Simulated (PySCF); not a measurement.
Gas-phase reaction: Ga₂H₆ + C₄H₈ (isobutene) = 2 GaH(CH₃)₂

Energies from PySCF, thermal terms from the rigid-rotor harmonic-oscillator model, ideal gas at 1 bar. † marks an energy on the PBE0/def2-TZVP geometry and frequencies; other levels use their own. MP2 and CCSD(T) freeze the core. 6-31G* has spherical d functions here. All species are closed-shell singlets. B3LYP is the form with VWN-RPA correlation. Ga: all electrons, no relativistic terms. Methyl groups turn as free rotors in GaH(CH₃)₂. Ga₂H₆, GaH(CH₃)₂: computed as isolated molecules; such fragments, hydroxides, amides, oligomers or adducts are transient or little studied in the gas. MP2 isn't extrapolated to the basis-set limit; its ΔH°(298 K) is -78.7 kJ in def2-SVP and -103.9 kJ in def2-TZVPP. CCSD(T) isn't extrapolated to the basis-set limit. The harmonic model lacks anharmonicity and excited electronic states, which grow with temperature; levels with a mode under 35 cm⁻¹ are left out. Internal rotation in C₄H₈ (isobutene) is treated as a harmonic vibration of one conformer, which makes the entropy rough.

| level | ΔE electronic, kJ | ΔH°(298 K), kJ | ΔS°(298 K), J/K | ΔG°(2000 K), kJ |
|---|---|---|---|---|
| B3LYP/6-31G* | -102 | -87 | 51 | -159 |
| B3LYP/def2-TZVP† | -98 | -86 | 53 | -167 |
| CCSD(T)/def2-SVP† | -66 | -55 | 53 | -136 |
| HF/6-31G* | -106 | -91 | 51 | -167 |
| MP2/def2-SVP† | -90 | -79 | 53 | -160 |
| MP2/def2-TZVPP† | -115 | -104 | 53 | -185 |
| PBE/def2-TZVP† | -94 | -82 | 53 | -163 |
| PBE0/def2-QZVP† | -100 | -89 | 53 | -170 |
| r2SCAN/def2-TZVP† | -88 | -77 | 53 | -157 |
| LDA/def2-TZVP† | -65 | -54 | 53 | -135 |
| ωB97X-V/def2-TZVP† | -98 | -87 | 53 | -168 |
ΔH° is lowest at MP2/def2-TZVPP† and highest at LDA/def2-TZVP†. No reference value is set beside these.
